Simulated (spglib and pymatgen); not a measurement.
Simulated powder pattern, Cu Kα1, λ = 1.54056 Å (kinematic, ideal powder, no thermal factors, no anomalous dispersion; the 14 strongest lines at most, above 1 %, up to 2θ = 90°):

| 2θ (°) | I/Imax (%) |
|---|---|
| 18.12 | 17 |
| 18.36 | 43 |
| 18.61 | 47 |
| 18.75 | 26 |
| 29.54 | 42 |
| 29.62 | 17 |
| 29.75 | 18 |
| 31.80 | 100 |
| 32.22 | 51 |
| 37.73 | 26 |
| 38.02 | 17 |
| 42.35 | 24 |
| 44.18 | 19 |
| 44.36 | 20 |

### Question
To which candidate does the pattern belong?
A) Sr3CuIrO6, C2/c (No. 15), a = 9.4604 Å, b = 9.7809 Å, c = 6.7674 Å, α = γ = 90.00°, β = 91.05°
B) Sr4Co(IrO4)3, P-1 (No. 2), a = 5.6018 Å, b = 5.6627 Å, c = 7.9526 Å, α = 90.31°, β = 90.04°, γ = 90.14°
C) Sr2CaIrO6, P2₁/c (No. 14), a = 5.8012 Å, b = 5.9388 Å, c = 10.0667 Å, α = γ = 90.00°, β = 124.84°
D) Sr2YIrO6, P2₁/c (No. 14), a = 5.8249 Å, b = 5.8799 Å, c = 10.0839 Å, α = γ = 90.00°, β = 124.90°

### Answer
A, Sr3CuIrO6, C2/c (No. 15), a = 9.4604 Å, b = 9.7809 Å, c = 6.7674 Å, α = γ = 90.00°, β = 91.05°

Other candidates: Sr2YIrO6, DFT-relaxed, Materials Project mp-15887; Sr4Co(IrO4)3, DFT-relaxed, Materials Project mp-1218568; Sr2CaIrO6, DFT-relaxed, Materials Project mp-15002.

Coordinates from mp-504867 of the Materials Project (computed, not measured). (spglib and pymatgen; tolerance 0.01 Å.)
